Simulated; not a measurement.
Input for the program: R-B3LYP/def2-TZVPP on C5H6O2 (SMILES OCc1ccco1).

Input for the program:
```yaml
crystal:
  periodic: [false, false, false]
  atoms:
    - {symbol: O, position_ang: [2.26586848, 0.72823279, -0.45475867]}
    - {symbol: C, position_ang: [1.60973229, -0.34840100, 0.19659903]}
    - {symbol: C, position_ang: [0.14428725, -0.13254678, 0.07447063]}
    - {symbol: C, position_ang: [-0.61320035, 0.84709579, -0.47492238]}
    - {symbol: C, position_ang: [-1.97918929, 0.46482976, -0.25981154]}
    - {symbol: C, position_ang: [-1.94658891, -0.71460599, 0.40276519]}
    - {symbol: O, position_ang: [-0.65183062, -1.09760296, 0.61646741]}
    - {symbol: H, position_ang: [3.21513374, 0.61632788, -0.34828546]}
    - {symbol: H, position_ang: [1.88497392, -0.39944414, 1.25872195]}
    - {symbol: H, position_ang: [1.87575228, -1.31258342, -0.25718636]}
    - {symbol: H, position_ang: [-0.24166004, 1.72670372, -0.96966392]}
    - {symbol: H, position_ang: [-2.86133179, 1.00332994, -0.56207774]}
    - {symbol: H, position_ang: [-2.70194695, -1.38133560, 0.77768185]}
basis:
  gaussian:
    orbitals: def2-TZVPP
hamiltonian:
  xc: {name: B3LYP}
scf: {lower_state_search: off}
```

It printed:

```
WARN dft: RAYON_NUM_THREADS=6 ignored (pool sized by the plan → 6); use --threads N
Functional definition: B3LYP
these checks for a lower state are left out or cut short: stability, starts, cluster_reference, orbital_swaps, neighbouring_geometries, increment
integrals: 0.26 GiB planned
1556 factors; their error is unknown
mean field: 2.37 GiB planned
mean field evaluation 1: about -9368.3783 eV, gradient 7.3e1 eV
mean field evaluation 2: about -9359.2338 eV, gradient 9.8e1 eV
mean field evaluation 4: about -9379.5314 eV, gradient 7.7e0 eV
mean field evaluation 8: about -9379.6390 eV, gradient 7.2e-1 eV
mean field evaluation 16: about -9379.6396 eV, gradient 1.8e-4 eV
mean field -9379.63963425 eV, -344.6953988105 hartree, gradient 5.8e-6 eV, S^2 0.000000; 0 other end points of the search recorded, 0 dependent functions left out
reference -9379.63991716 eV, -344.6954092073 hartree; 26, 26 occupied and 275, 275 virtual orbitals, 1556 factors
Total energy: -9379.63991716 eV, -344.6954092073 hartree
Checks for a lower state left out: stability, starts, cluster_reference, orbital_swaps, neighbouring_geometries, increment
```

The run converged.

Cost: roughly 12 core-seconds.
